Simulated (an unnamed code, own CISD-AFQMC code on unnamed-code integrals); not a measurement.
CH2S, SMILES `C=S` (charge 0, multiplicity 1).

Cartesian coordinates (Å):
```xyz
4

C     -0.1108    -0.0023     0.0029
S      1.4937     0.0308    -0.0357
H     -0.7104     0.9063     0.0203
H     -0.6726    -0.9348     0.0125
```
Charge 0, spin multiplicity 1.

Frozen-core energies in cc-pVDZ from the unnamed code at a geometry from B3LYP-D3(BJ)/def2-TZVP; the HF reference has <S^2> = 0.00 (restricted, and unstable towards unrestricted orbitals) and the T1 diagnostic is 0.017.

| level | energy (Ha) |
|---|---|
| HF | -436.52918 |
| MP2 | -436.79520 |
| CCSD | -436.82136 |

**Question.** Estimate the energies of CCSD(T), CCSDT, CCSDT(Q), phaseless AFQMC, CISD trial (own CISD-AFQMC code on the unnamed code integrals; ±0.38 mHa) and CCSDTQ, and give each level's difference from CCSDTQ.

**Answer.** 
```tsv
level	energy (Ha)	difference from CCSDTQ (mHa)
MP2	-436.79520	38.51
CCSD	-436.82136	12.34
CCSD(T)	-436.83226	1.45
CCSDT	-436.83287	0.84
CCSDT(Q)	-436.83377	-0.06
phaseless AFQMC, CISD trial (own CISD-AFQMC code on the unnamed code integrals; ±0.38 mHa)	-436.83321	0.50
CCSDTQ	-436.83371	0.00
```
